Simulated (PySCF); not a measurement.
Gas-phase reaction: SF2 + 2 F2 → SF6

Method: PySCF energies (xtb for GFN2) plus ideal-gas RRHO corrections (1 bar). 'Table' is the NASA 1993 thermochemical table (part measured, part estimated). † marks an energy on the PBE0/def2-TZVP geometry and frequencies; other levels use their own. MP2 freezes the core. All species are closed-shell singlets. MP2 isn't extrapolated to the basis-set limit. The table's entry may be an old estimate for SF2 (not checked at source).

GFN2-xTB gives ΔH°(298 K) = -1111.8 kJ.

What does MP2/def2-SVP† give, and where does the table lie?

MP2/def2-SVP†: -851.9 kJ. Table: -923.8 kJ.
